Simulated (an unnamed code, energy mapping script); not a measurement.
# Spin model of MnTlTe2 from collinear orders, part 2 of 3

Wanted: the magnetic order of MnTlTe2, its couplings and an estimate of its ordering temperature, by LDA+U (1.32 eV).

LDA with U = 1.32 eV on Mn d, ortho-atomic projectors; plane waves, U on orthogonalised atomic orbitals unless named otherwise, collinear spin, no spin–orbit coupling.

So far. Step 4 (Run 1 (parallel; cell A, 8 atoms)): The run ends ferromagnetic.

### 5. Run 2 (compensated +−; cell A, 8 atoms)

This order reverses 4 of the 6 neighbours at 4.12 Å, 4 of the 6 neighbours at 7.13 Å and 2 of the 6 neighbours at 8.12 Å, counted for an average magnetic atom.

Input file input.yaml:

```yaml
crystal:
  lattice:
    - [-4.11778111, 0.0, 0.0]
    - [0.0, 7.132206098, 0.0]
    - [2.058890555, -1.188701016, -7.768315255]
  atoms:
    - { symbol: Mn, position: [0.500913616, 0.500304538, 0.001827231], spin: 4.5 }
    - { symbol: Mn, position: [0.000913616, 0.000304539, 0.001827231], spin: -4.5 }
    - { symbol: Tl, position: [0.749629802, 0.916543268, 0.499259605] }
    - { symbol: Tl, position: [0.249629802, 0.416543268, 0.499259605] }
    - { symbol: Te, position: [0.398693176, 0.799564392, 0.797386352] }
    - { symbol: Te, position: [0.898693176, 0.299564392, 0.797386352] }
    - { symbol: Te, position: [0.100713406, 0.700237802, 0.201426812] }
    - { symbol: Te, position: [0.600713406, 0.200237802, 0.201426812] }
magnetization:
  spin_polarized: true
kpoints:
  mp_grid: { grid: [8, 5, 8] }
hamiltonian:
  xc: lda
  hubbard:
    sites:
      - { species: Mn, l: d, u_eff: 1.32 }
      - { site: 0, l: d, u_eff: 1.32, starting_ns: [{ spin: up, occupation_matrix: mn1_major }, { spin: down, occupation_matrix: mn1_minor }] }
      - { site: 1, l: d, u_eff: 1.32, starting_ns: [{ spin: up, occupation_matrix: mn1_minor }, { spin: down, occupation_matrix: mn1_major }] }
    projectors: ortho-atomic
    occupation_matrices:
      mn1_major:
        matrix:
          - [0.992, 0.0, 0.0, 0.0, 0.0]
          - [0.0, 0.953, 0.0, 0.0, -0.03]
          - [0.0, 0.0, 0.953, -0.03, 0.0]
          - [0.0, 0.0, -0.03, 0.972, 0.0]
          - [0.0, -0.03, 0.0, 0.0, 0.972]
      mn1_minor:
        matrix:
          - [0.052, 0.0, 0.0, 0.0, 0.0]
          - [0.0, 0.185, 0.0, 0.0, 0.094]
          - [0.0, 0.0, 0.185, 0.094, 0.0]
          - [0.0, 0.0, 0.094, 0.12, 0.0]
          - [0.0, 0.094, 0.0, 0.0, 0.12]
scf:
  occupations: { method: fermi_dirac, width: 0.05 }
output:
  eigenvalues: true
  write_density: true
  write_potential: true
  elf: true
  volumetric_format: npy
```

Started as:

```bash
> dft run input.yaml --threads 4 --pin off --max-ram 8192MiB --backend cpu --events-out ev --progress --plain --runs-dir out
```

Numbers of over 12 decimals in the logs are rounded to 6 here.

The program printed:

```text
[...]
Crystal: 8 atoms, lattice volume = 228.147 Å³
Basis set: ecut = 420 eV, 4459 PW (Γ)
Bands: 78, of which v1, the nominal top of the filled ones, is band 60 counted from 1 (59 counted from 0)
Symmetry: 2 space group operations
[...]
k-points: 93 of 320 (time reversal used)
[...]
Starting moments: Σ|m| = 9 μB on 2 of 8 sites
Starting magnetic order: antiferromagnet; a translation exchanges its spin sublattices: spin-degenerate at every k-point
[...]
WARN: the translation (0.5, 0.5, 0) carries every atom to within crystal.symmetry.tolerance of an atom of its element with the starting moment reversed, but both spin channels are solved: site 1 translated lies 1.00e-9 (fractional; 7.13e-9 Å) from site 0 (counted from 0 in this solve's list of atoms, which can differ from the deck's where the deck declares a space group, asks for a supercell or sets defects), and one [...]
SCF iter   1: F=—  HF=-57283.665669 eV  |F-HF|=—  |Δ(HF+E_count)|=         —  Δρ=2.21e-2 (↑2.21e-2 ↓2.21e-2)  dr2=5.37e0  dr2_m=3.78e-1  M=0.000 μB ∫|m|=8.409 μB  β_m=0.30  ethr=3.10e-3  ⟨swp⟩=6.1  Hψ=53880  notcnv=0  defer=461
[...]
SCF iter  16: F=-57283.470410 eV  HF=-57283.470410 eV  |F-HF|=6.40e-10  |Δ(HF+E_count)|=   1.15e-9  Δρ=2.95e-7 (↑2.95e-7 ↓2.95e-7)  dr2=8.70e-10  dr2_m=6.83e-12  M=0.000 μB ∫|m|=8.926 μB  ethr=9.29e-12  ⟨swp⟩=1.0  Hψ=30933  notcnv=0
SCF 1 converged in 16 iterations: F = -57283.470410 eV  dr2 = 8.70e-10
[...]
SCF converged after 16 iterations
[...]
Magnetization: 0.0000 μB (60.0000 up, 60.0000 down)
Absolute magnetization: 8.9327 μB (∫|ρ↑−ρ↓|, with the PAW one-centre terms)
[...]
Per-site moments (μB) at R_I (Å): [(4.027016, 1.170821), (-4.027016, 1.170821), (0.00283391, 1.368422), (-0.00283388, 1.368422), (0.017373, 1.179367), (-0.017373, 1.179367), (-0.031420, 1.170821), (0.031420, 1.170821)]
Free energy (F): -57283.470410 eV
[...]
Internal energy: -57283.431481 eV  (E = F + TS)
E sigma→0 (E₀):  -57283.450946 eV
Entropy (-TS):   -0.038930 eV (-4.866 meV/atom)
Fermi energy:    9.064953 eV
[...]
--- Specified on-site occupations, and those of the state reported ---
  electrons in the specified blocks: 11.0080 specified, 11.0326 found
[...]
--- Band table (eV; the first three rows and the last of 186) ---
  k-point 0 ↑: bands = [... 56 lower, 7.7601, 8.8940, 8.8970, 9.0922, 9.4914, 10.1198, 10.4375, 10.5855, ... 14 higher]
  k-point 1 ↑: bands = [... 56 lower, 8.3877, 8.9087, 8.9153, 9.1267, 9.3253, 10.1184, 10.4838, 10.6601, ... 14 higher]
  k-point 2 ↑: bands = [... 56 lower, 8.9530, 8.9530, 9.0808, 9.1617, 9.1999, 10.1107, 10.4828, 10.7111, ... 14 higher]
  k-point 92 ↓: bands = [... 56 lower, 7.3729, 7.6173, 7.8505, 8.5521, 9.0694, 10.1927, 10.3633, 10.4864, ... 14 higher]
Occupation matrices written to <dir>
```

Elapsed: 2.7 min, on 4 threads of Arm Neoverse V2, shared host; peak memory 2.7 GiB.

Spin moment in the sphere by atom:

```
atom  spin moment in the sphere (μB)
 Mn1                            4.03
 Mn2                           -4.03
 Tl3                            0.00
 Tl4                            0.00
 Te5                            0.02
 Te6                           -0.02
 Te7                           -0.03
 Te8                            0.03
```

The run ends antiferromagnetic, 69.04 meV a magnetic atom above the parallel order of its cell (energies taken at zero occupation width, not the printed F).

Spin density in the ab plane at fractional z = 0.002, with atoms of Mn within 0.2 Å of it.

Values in e/Å³, 24 rows by 14 columns, each cell a mean:
```
-4.9 -2.9 -0.7 -0.2  0.0  0.0  0.0  0.0  0.0  0.0 -0.1 -0.3 -1.3 -3.5
-1.7 -1.1 -0.3 -0.1  0.0  0.0  0.0  0.0  0.0  0.0 -0.1 -0.2 -0.6 -1.3
-0.3 -0.2 -0.1 -0.1  0.0  0.0  0.0  0.0  0.0  0.0  0.0 -0.1 -0.2 -0.3
-0.1 -0.1  0.0  0.0  0.0  0.0  0.0  0.0  0.0  0.0  0.0  0.0 -0.1 -0.1
 0.0  0.0  0.0  0.0  0.0  0.0  0.0  0.0  0.0  0.0  0.0  0.0  0.0  0.0
 0.0  0.0  0.0  0.0  0.0  0.0  0.0  0.0  0.0  0.0  0.0  0.0  0.0  0.0
 0.0  0.0  0.0  0.0  0.0  0.0  0.0  0.0  0.0  0.0  0.0  0.0  0.0  0.0
 0.0  0.0  0.0  0.0  0.0  0.0  0.0  0.0  0.0  0.0  0.0  0.0  0.0  0.0
 0.0  0.0  0.0  0.0  0.1  0.1  0.2  0.2  0.2  0.1  0.0  0.0  0.0  0.0
 0.0  0.0  0.0  0.0  0.1  0.3  0.7  0.9  0.6  0.3  0.1  0.0  0.0  0.0
 0.0  0.0  0.0  0.1  0.3  0.9  3.1  4.0  2.2  0.7  0.2  0.1  0.0  0.0
 0.0  0.0  0.0  0.1  0.4  1.5  5.3  7.1  3.7  1.1  0.2  0.1  0.0  0.0
 0.0  0.0  0.0  0.1  0.3  1.1  3.7  5.0  2.6  0.8  0.2  0.1  0.0  0.0
 0.0  0.0  0.0  0.0  0.2  0.5  1.4  1.7  1.0  0.4  0.1  0.0  0.0  0.0
 0.0  0.0  0.0  0.0  0.1  0.1  0.3  0.3  0.2  0.1  0.0  0.0  0.0  0.0
 0.0  0.0  0.0  0.0  0.0  0.0  0.1  0.1  0.1  0.0  0.0  0.0  0.0  0.0
 0.0  0.0  0.0  0.0  0.0  0.0  0.0  0.0  0.0  0.0  0.0  0.0  0.0  0.0
 0.0  0.0  0.0  0.0  0.0  0.0  0.0  0.0  0.0  0.0  0.0  0.0  0.0  0.0
 0.0  0.0  0.0  0.0  0.0  0.0  0.0  0.0  0.0  0.0  0.0  0.0  0.0  0.0
 0.0  0.0  0.0  0.0  0.0  0.0  0.0  0.0  0.0  0.0  0.0  0.0  0.0  0.0
-0.2 -0.2 -0.1  0.0  0.0  0.0  0.0  0.0  0.0  0.0  0.0  0.0 -0.1 -0.2
-0.9 -0.6 -0.2 -0.1  0.0  0.0  0.0  0.0  0.0  0.0  0.0 -0.1 -0.3 -0.7
-4.0 -2.4 -0.6 -0.2  0.0  0.0  0.0  0.0  0.0  0.0 -0.1 -0.2 -1.1 -2.9
-7.0 -4.0 -0.9 -0.2 -0.1  0.0  0.0  0.0  0.0  0.0 -0.1 -0.3 -1.7 -4.9
```
Columns run along a (4.1 Å), rows up along b (7.1 Å). Atoms in or near the plane, at fractional coordinates: Mn at (0.50, 0.50), Mn at (0.00, 0.00).

ELF in the ab plane at fractional z = 0.002, with atoms of Mn within 0.2 Å of it. It is the smooth field of the valence electrons, not physical close to the nuclei.

Ten even steps from '0' (0.13) to '9' (0.88), each cell a mean:
```
97300000000158
64100111110025
10001122210001
00001122210000
11000122210001
21100112100012
22100011100012
32210000000122
22210000000122
22100134200122
11001478630011
00001599840000
00001489740000
11100256410011
22100011000112
22110000000122
22100011100012
21000122110011
11001122210001
00001233221000
00001222221000
43001122210013
87300111100047
98400000000169
```
Columns run along a (4.1 Å), rows up along b (7.1 Å). Atoms in or near the plane, at fractional coordinates: Mn at (0.50, 0.50), Mn at (0.00, 0.00).

### 6. Run 3 (parallel; cell B, 12 atoms)

The parallel order again, as the reference for this cell.

Input file input.yaml:

```yaml
crystal:
  lattice:
    - [-4.11778111, 0.0, 0.0]
    - [-2.058890555, 1.188701016, 7.768315255]
    - [-2.058890555, 10.698309147, 0.0]
  atoms:
    - { symbol: Mn, position: [0.667478769, 0.998172769, 0.666869692], spin: 4.5 }
    - { symbol: Mn, position: [0.000812103, 0.998172769, 0.000203026], spin: 4.5 }
    - { symbol: Mn, position: [0.334145436, 0.998172769, 0.333536359], spin: 4.5 }
    - { symbol: Tl, position: [0.777448713, 0.500740395, 0.944362178] }
    - { symbol: Tl, position: [0.110782047, 0.500740395, 0.277695512] }
    - { symbol: Tl, position: [0.44411538, 0.500740395, 0.611028845] }
    - { symbol: Te, position: [0.465505045, 0.202613648, 0.866376261] }
    - { symbol: Te, position: [0.798838379, 0.202613648, 0.199709595] }
    - { symbol: Te, position: [0.132171712, 0.202613648, 0.533042928] }
    - { symbol: Te, position: [0.200634139, 0.798573188, 0.800158535] }
    - { symbol: Te, position: [0.533967472, 0.798573188, 0.133491868] }
    - { symbol: Te, position: [0.867300805, 0.798573188, 0.466825201] }
magnetization:
  spin_polarized: true
kpoints:
  mp_grid: { grid: [8, 8, 8] }
hamiltonian:
  xc: lda
  hubbard:
    sites:
      - { species: Mn, l: d, u_eff: 1.32 }
      - { site: 0, l: d, u_eff: 1.32, starting_ns: [{ spin: up, occupation_matrix: mn1_major }, { spin: down, occupation_matrix: mn1_minor }] }
      - { site: 1, l: d, u_eff: 1.32, starting_ns: [{ spin: up, occupation_matrix: mn1_major }, { spin: down, occupation_matrix: mn1_minor }] }
      - { site: 2, l: d, u_eff: 1.32, starting_ns: [{ spin: up, occupation_matrix: mn1_major }, { spin: down, occupation_matrix: mn1_minor }] }
    projectors: ortho-atomic
    occupation_matrices:
      mn1_major:
        matrix:
          - [0.992, 0.0, 0.0, 0.0, 0.0]
          - [0.0, 0.953, 0.0, 0.0, -0.03]
          - [0.0, 0.0, 0.953, -0.03, 0.0]
          - [0.0, 0.0, -0.03, 0.972, 0.0]
          - [0.0, -0.03, 0.0, 0.0, 0.972]
      mn1_minor:
        matrix:
          - [0.052, 0.0, 0.0, 0.0, 0.0]
          - [0.0, 0.185, 0.0, 0.0, 0.094]
          - [0.0, 0.0, 0.185, 0.094, 0.0]
          - [0.0, 0.0, 0.094, 0.12, 0.0]
          - [0.0, 0.094, 0.0, 0.0, 0.12]
scf:
  occupations: { method: fermi_dirac, width: 0.05 }
output:
  eigenvalues: true
```

The program printed:

```text
[...]
Crystal: 12 atoms, lattice volume = 342.220 Å³
Basis set: ecut = 420 eV, 6687 PW (Γ)
Bands: 117, of which v1, the nominal top of the filled ones, is band 90 counted from 1 (89 counted from 0)
Symmetry: 6 space group operations
[...]
k-points: 150 of 512 (time reversal used)
[...]
Starting moments: Σ|m| = 13.5 μB on 3 of 12 sites
[...]
k-point 0 ↑: bands = [... 86 lower, 7.6686, 7.7854, 7.7854, 7.9442, 7.9442, 8.8855, 8.8867, 8.9654, ... 23 higher]
  k-point 1 ↑: bands = [... 86 lower, 7.5066, 7.6425, 7.7250, 7.9487, 8.3324, 8.8056, 8.8556, 8.9052, ... 23 higher]
  k-point 2 ↑: bands = [... 86 lower, 7.4105, 7.5293, 7.8165, 8.1240, 8.4581, 8.7679, 8.8361, 8.8940, ... 23 higher]
  k-point 149 ↓: bands = [... 86 lower, 10.0150, 10.3790, 10.4032, 10.4032, 10.5469, 10.6015, 10.6015, 10.6979, ... 23 higher]
Occupation matrices written to <dir>
[key lines of the parts left out:]
SCF converged after 16 iterations
Magnetization: 12.3317 μB (96.1659 up, 83.8341 down)
Free energy (F): -85925.406494 eV
Fermi energy:    9.113033 eV
```

It took 11 min on 4 threads; peak memory 7.2 GiB.

The run ends ferromagnetic. For each magnetic atom its energy differs from the parallel run of the first cell by -1.39 meV, an error that one common reference would have brought in.

### 7. Run 4 (uncompensated ++−; cell B, 12 atoms)

This order reverses 2.67 of the 6 neighbours at 4.12 Å, 4 of the 6 neighbours at 7.13 Å and 1.33 of the 6 neighbours at 8.12 Å, counted for an average magnetic atom.

Changes to input.yaml since step 6:

```diff
@@ -8,3 +8,3 @@
     - { symbol: Mn, position: [0.000812103, 0.998172769, 0.000203026], spin: 4.5 }
-    - { symbol: Mn, position: [0.334145436, 0.998172769, 0.333536359], spin: 4.5 }
+    - { symbol: Mn, position: [0.334145436, 0.998172769, 0.333536359], spin: -4.5 }
     - { symbol: Tl, position: [0.777448713, 0.500740395, 0.944362178] }
@@ -29,3 +29,3 @@
       - { site: 1, l: d, u_eff: 1.32, starting_ns: [{ spin: up, occupation_matrix: mn1_major }, { spin: down, occupation_matrix: mn1_minor }] }
-      - { site: 2, l: d, u_eff: 1.32, starting_ns: [{ spin: up, occupation_matrix: mn1_major }, { spin: down, occupation_matrix: mn1_minor }] }
+      - { site: 2, l: d, u_eff: 1.32, starting_ns: [{ spin: up, occupation_matrix: mn1_minor }, { spin: down, occupation_matrix: mn1_major }] }
     projectors: ortho-atomic
```

The program printed:

```text
[...]
Crystal: 12 atoms, lattice volume = 342.220 Å³
Basis set: ecut = 420 eV, 6687 PW (Γ)
Bands: 117, of which v1, the nominal top of the filled ones, is band 90 counted from 1 (89 counted from 0)
Symmetry: 2 space group operations
[...]
k-points: 150 of 512 (time reversal used)
[...]
Starting moments: Σ|m| = 13.5 μB on 3 of 12 sites
[...]
k-point 0 ↑: bands = [... 86 lower, 7.8748, 8.1116, 8.8978, 8.8987, 8.9682, 9.1540, 9.3895, 9.3998, ... 23 higher]
  k-point 1 ↑: bands = [... 86 lower, 7.9561, 8.3403, 8.8551, 8.8589, 8.9486, 9.1392, 9.4030, 9.4300, ... 23 higher]
  k-point 2 ↑: bands = [... 86 lower, 8.0869, 8.5422, 8.7152, 8.7474, 8.9835, 9.1196, 9.3852, 9.5065, ... 23 higher]
  k-point 149 ↓: bands = [... 86 lower, 7.6564, 8.5484, 8.9425, 10.0816, 10.1834, 10.2378, 10.3858, 10.4722, ... 23 higher]
Occupation matrices written to <dir>
[key lines of the parts left out:]
SCF converged after 17 iterations
Magnetization: 3.9456 μB (91.9728 up, 88.0272 down)
Free energy (F): -85925.205866 eV
Fermi energy:    9.065153 eV
```

Elapsed: 12 min, on 4 threads; peak memory 7.2 GiB.

The run ends ferrimagnetic, 69.76 meV a magnetic atom above the parallel order of its cell (energies taken at zero occupation width, not the printed F).

### 8. Run 5 (parallel; cell C, 12 atoms)

The parallel order again, as the reference for this cell.

This run holds the same structure in another cell (a 4.118 → 7.132 Å, b 8.124 → 7.132 Å, c 10.895 → 8.124 Å, α 79.0 → 81.6°, β 79.1 → 73.0°, γ 75.3 → 60.0°).

Input file input.yaml:

```yaml
crystal:
  lattice:
    - [-6.176671665, -3.566103049, 0.0]
    - [-6.176671665, 3.566103049, 0.0]
    - [-2.058890555, -1.188701016, -7.768315255]
  atoms:
    - { symbol: Mn, position: [0.66605759, 0.666666667, 0.001827231], spin: 4.5 }
    - { symbol: Mn, position: [0.332724256, 0.333333333, 0.001827231], spin: 4.5 }
    - { symbol: Mn, position: [0.999390923, 0.0, 0.001827231], spin: 4.5 }
    - { symbol: Tl, position: [0.833580132, 0.666666667, 0.499259605] }
    - { symbol: Tl, position: [0.500246798, 0.333333333, 0.499259605] }
    - { symbol: Tl, position: [0.166913465, 0.0, 0.499259605] }
    - { symbol: Te, position: [0.067537883, 0.666666667, 0.797386352] }
    - { symbol: Te, position: [0.734204549, 0.333333333, 0.797386352] }
    - { symbol: Te, position: [0.400871216, 0.0, 0.797386352] }
    - { symbol: Te, position: [0.266191063, 0.666666667, 0.201426812] }
    - { symbol: Te, position: [0.932857729, 0.333333333, 0.201426812] }
    - { symbol: Te, position: [0.599524396, 0.0, 0.201426812] }
magnetization:
  spin_polarized: true
kpoints:
  mp_grid: { grid: [6, 6, 4] }
hamiltonian:
  xc: lda
  hubbard:
    sites:
      - { species: Mn, l: d, u_eff: 1.32 }
      - { site: 0, l: d, u_eff: 1.32, starting_ns: [{ spin: up, occupation_matrix: mn1_major }, { spin: down, occupation_matrix: mn1_minor }] }
      - { site: 1, l: d, u_eff: 1.32, starting_ns: [{ spin: up, occupation_matrix: mn1_major }, { spin: down, occupation_matrix: mn1_minor }] }
      - { site: 2, l: d, u_eff: 1.32, starting_ns: [{ spin: up, occupation_matrix: mn1_major }, { spin: down, occupation_matrix: mn1_minor }] }
    projectors: ortho-atomic
    occupation_matrices:
      mn1_major:
        matrix:
          - [0.992, 0.0, 0.0, 0.0, 0.0]
          - [0.0, 0.953, 0.0, 0.0, -0.03]
          - [0.0, 0.0, 0.953, -0.03, 0.0]
          - [0.0, 0.0, -0.03, 0.972, 0.0]
          - [0.0, -0.03, 0.0, 0.0, 0.972]
      mn1_minor:
        matrix:
          - [0.052, 0.0, 0.0, 0.0, 0.0]
          - [0.0, 0.185, 0.0, 0.0, 0.094]
          - [0.0, 0.0, 0.185, 0.094, 0.0]
          - [0.0, 0.0, 0.094, 0.12, 0.0]
          - [0.0, 0.094, 0.0, 0.0, 0.12]
scf:
  occupations: { method: fermi_dirac, width: 0.05 }
output:
  eigenvalues: true
```

The program printed:

```text
[...]
Crystal: 12 atoms, lattice volume = 342.220 Å³
Basis set: ecut = 420 eV, 6669 PW (Γ)
Bands: 117, of which v1, the nominal top of the filled ones, is band 90 counted from 1 (89 counted from 0)
Symmetry: 6 space group operations
[...]
k-points: 47 of 144 (time reversal used)
[...]
Starting moments: Σ|m| = 13.5 μB on 3 of 12 sites
[...]
k-point 0 ↑: bands = [... 86 lower, 6.5929, 6.9131, 6.9131, 7.6106, 7.6709, 8.2157, 8.2157, 8.8169, ... 23 higher]
  k-point 1 ↑: bands = [... 86 lower, 6.5223, 6.5545, 6.9839, 6.9839, 8.1313, 8.1313, 8.9077, 8.9077, ... 23 higher]
  k-point 2 ↑: bands = [... 86 lower, 6.4509, 6.4509, 7.0448, 7.0448, 8.0571, 8.0571, 8.9886, 8.9886, ... 23 higher]
  k-point 46 ↓: bands = [... 86 lower, 10.1667, 10.4918, 10.5328, 10.5345, 10.5879, 10.6364, 10.6992, 10.7493, ... 23 higher]
Occupation matrices written to <dir>
[key lines of the parts left out:]
SCF converged after 14 iterations
Magnetization: 12.2831 μB (96.1415 up, 83.8585 down)
Free energy (F): -85925.403579 eV
Fermi energy:    9.124475 eV
```

Elapsed: 2.4 min, on 4 threads; peak memory 3.2 GiB.

The run ends ferromagnetic. For each magnetic atom its energy differs from the parallel run of the first cell by -0.45 meV, an error that one common reference would have brought in.

### 9. Uncompensated ++− start in cell C (12 atoms)

This order reverses 4 of the 6 neighbours at 4.12 Å, 0 of the 6 neighbours at 7.13 Å and 2.67 of the 6 neighbours at 8.12 Å, counted for an average magnetic atom.

Changes to input.yaml since step 8:

```diff
@@ -8,3 +8,3 @@
     - { symbol: Mn, position: [0.332724256, 0.333333333, 0.001827231], spin: 4.5 }
-    - { symbol: Mn, position: [0.999390923, 0.0, 0.001827231], spin: 4.5 }
+    - { symbol: Mn, position: [0.999390923, 0.0, 0.001827231], spin: -4.5 }
     - { symbol: Tl, position: [0.833580132, 0.666666667, 0.499259605] }
@@ -29,3 +29,3 @@
       - { site: 1, l: d, u_eff: 1.32, starting_ns: [{ spin: up, occupation_matrix: mn1_major }, { spin: down, occupation_matrix: mn1_minor }] }
-      - { site: 2, l: d, u_eff: 1.32, starting_ns: [{ spin: up, occupation_matrix: mn1_major }, { spin: down, occupation_matrix: mn1_minor }] }
+      - { site: 2, l: d, u_eff: 1.32, starting_ns: [{ spin: up, occupation_matrix: mn1_minor }, { spin: down, occupation_matrix: mn1_major }] }
     projectors: ortho-atomic
```

The program printed:

```text
[...]
Crystal: 12 atoms, lattice volume = 342.220 Å³
Basis set: ecut = 420 eV, 6669 PW (Γ)
Bands: 117, of which v1, the nominal top of the filled ones, is band 90 counted from 1 (89 counted from 0)
Symmetry: 2 space group operations
[...]
k-points: 47 of 144 (time reversal used)
[...]
Starting moments: Σ|m| = 13.5 μB on 3 of 12 sites
[...]
k-point 0 ↑: bands = [... 86 lower, 7.5888, 7.6674, 8.3635, 8.7201, 8.9030, 8.9055, 9.1962, 9.3143, ... 23 higher]
  k-point 1 ↑: bands = [... 86 lower, 7.4945, 8.4557, 8.6305, 8.9634, 8.9646, 9.1658, 9.2515, 9.2874, ... 23 higher]
  k-point 2 ↑: bands = [... 86 lower, 7.6563, 8.2044, 8.8746, 9.0404, 9.0412, 9.1185, 9.3234, 10.0998, ... 23 higher]
  k-point 46 ↓: bands = [... 86 lower, 8.2630, 9.0564, 9.2886, 10.1674, 10.2717, 10.3823, 10.5375, 10.5975, ... 23 higher]
Occupation matrices written to <dir>
[key lines of the parts left out:]
SCF converged after 16 iterations
Magnetization: 3.8956 μB (91.9478 up, 88.0522 down)
Free energy (F): -85925.161377 eV
Fermi energy:    9.066976 eV
```

Wall time 2.5 min (4 threads); peak memory 3.2 GiB; 10 min of CPU time.

The run ends ferrimagnetic, 84.83 meV a magnetic atom above the parallel order of its cell (energies taken at zero occupation width, not the printed F).

(Part 2 of 3 ends here.)

[Logs and program files are shortened in this print: banners, set-up blocks, solver, clock and traceback lines can be left out without a mark of their own.]

[Logs are printed without paths, hosts, clocks, repeated set-up lines and the standing remarks that a program may print on its own settings, such as how far it seeks lower states.]

[Hosts, paths, dates, database ids (printed as entryN), source tags and the programs' standing remarks are cut or masked in the printed files.]

[Where a cell is said to come from a database of computed structures, the database is the Materials Project.]
